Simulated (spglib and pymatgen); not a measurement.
H$_{2}$Pb$_{4}$C(Cl$_{3}$O$_{2}$)$_{2}$: a form to analyse

Space group P2₁/m (No. 11); a = 4.2606 Å, b = 9.3130 Å, c = 16.9056 Å, α = 90.00°, β = 92.03°, γ = 90.00°

| atom | site | symmetry | x | y | z |
|---|---|---|---|---|---|
| H | 4f | 1 | 0.2494 | 0.6669 | 0.0980 |
| Pb | 2e | m | 0.2610 | 0.2500 | 0.0418 |
| Pb | 2e | m | 0.2535 | 0.2500 | 0.5119 |
| Pb | 4f | 1 | 0.8112 | 0.0104 | 0.2680 |
| C | 2e | m | 0.4130 | 0.7500 | 0.2451 |
| Cl | 2e | m | 0.2888 | 0.2500 | 0.2188 |
| Cl | 4f | 1 | 0.7689 | 0.0314 | 0.0880 |
| Cl | 2e | m | 0.7440 | 0.2500 | 0.3953 |
| Cl | 4f | 1 | 0.2372 | 0.5503 | 0.4146 |
| O | 2e | m | 0.3251 | 0.2500 | 0.7123 |
| O | 2e | m | 0.2490 | 0.7500 | 0.0619 |
| O | 4f | 1 | 0.2944 | 0.6278 | 0.2225 |

Primitive lattice vectors (Å):
```
 4.2606   0.0000   0.0000
 0.0000   9.3130   0.0000
-0.5998   0.0000  16.8949
```

Q: Compute the reciprocal basis b1, b2, b3 (a_i·b_j = 2π δ_ij).

A: rows in 1/Å:
```
1.4747  0.0000  0.0524
0.0000  0.6747  0.0000
0.0000  0.0000  0.3719
```

Zone volume 0.3700 Å⁻³.

Q: Reduce the Γ-centred 10×6×4 Monkhorst–Pack mesh by symmetry and time reversal: how many points are left?

A: 88 of 240.

Coordinates from mp-734875 of the Materials Project (computed, not measured). Analysis: spglib and pymatgen, 0.01 Å.
